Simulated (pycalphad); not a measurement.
## Effect of Zn content in Mg-Cu-Zn

CALPHAD calculation (pycalphad, COST 507 light-alloy database (1999)), 1 atm. The data set is of 1999 and partly superseded. Phase fractions are per mole of atoms.

| alloy | liquidus (K) | first solid | solidus (K) | phases at 450 K |
|---|---|---|---|---|
| Mg-14.32Cu-8.43Zn (wt.%) | 838 | hcp | 714 | hcp 0.80, LAVES_C15 0.10, CUMG2 0.10 |
| Mg-13.6Cu-16.03Zn (wt.%) | 806 | hcp | 720 | hcp 0.80, LAVES_C15 0.20 |
| Mg-12.95Cu-22.89Zn (wt.%) | 772 | hcp | 712 | hcp 0.74, LAVES_C15 0.26 |
| Mg-12.36Cu-29.11Zn (wt.%) | ? | hcp | ? | ? |

Task: Fill in the missing entries.

Result: 
- Mg-12.36Cu-29.11Zn (wt.%), liquidus (K): 735
- Mg-12.36Cu-29.11Zn (wt.%), solidus (K): 680
- Mg-12.36Cu-29.11Zn (wt.%), phases at 450 K: hcp 0.69, LAVES_C15 0.24, LAVES_C36 0.07

Database names, with the compositions (at.%) that they take in these runs: LAVES_C15: Zn 32-45 Mg 33 Cu 22-34; CUMG2: Mg 67 Cu 33; LAVES_C36: Zn 49 Mg 33 Cu 17.
